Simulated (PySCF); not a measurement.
Gas-phase reaction: 3 GeH₃ → Ge₃H₈ + H

Computed with PySCF and rigid-rotor harmonic-oscillator thermochemistry at 1 bar. † marks an energy on the PBE0/def2-TZVP geometry and frequencies; other levels use their own. 6-31G* has spherical d functions here. Open shells (unrestricted): GeH₃ (multiplicity 2), H (multiplicity 2); the rest are closed-shell singlets. B3LYP is the form with VWN-RPA correlation. Ge: all electrons, no relativistic terms. GeH₃: computed as isolated molecules; such fragments, hydroxides, amides, oligomers or adducts are transient or little studied in the gas. The harmonic model lacks anharmonicity and excited electronic states, which grow with temperature; levels with a mode under 35 cm⁻¹ are left out. Internal rotation in Ge₃H₈ is treated as a harmonic vibration of one conformer, which makes the entropy rough.

ΔH° and ΔS° at 298 K: B3LYP/6-31G* -200 kJ, -185 J/K; BLYP/def2-TZVP† -189 kJ, -188 J/K; M06-2X/def2-TZVP† -194 kJ, -188 J/K; PBE/def2-SVP -233 kJ, -186 J/K; PBE/def2-TZVP† -231 kJ, -188 J/K.

**Question.** With the heat capacities included, give log10 K (1 bar) at 600, 1200, 1400, 2000, 2500 K from B3LYP/6-31G*, BLYP/def2-TZVP†, M06-2X/def2-TZVP†, PBE/def2-SVP, PBE/def2-TZVP†.

**Answer.** 
```csv
T (K),B3LYP/6-31G*,BLYP/def2-TZVP†,M06-2X/def2-TZVP†,PBE/def2-SVP,PBE/def2-TZVP†
600,8.0,6.9,7.3,10.8,10.6
1200,0.0,-0.6,-0.4,1.4,1.2
1400,-1.1,-1.6,-1.4,0.2,0.0
2000,-2.8,-3.2,-3.1,-2.0,-2.2
2500,-3.6,-3.9,-3.8,-2.9,-3.0
```
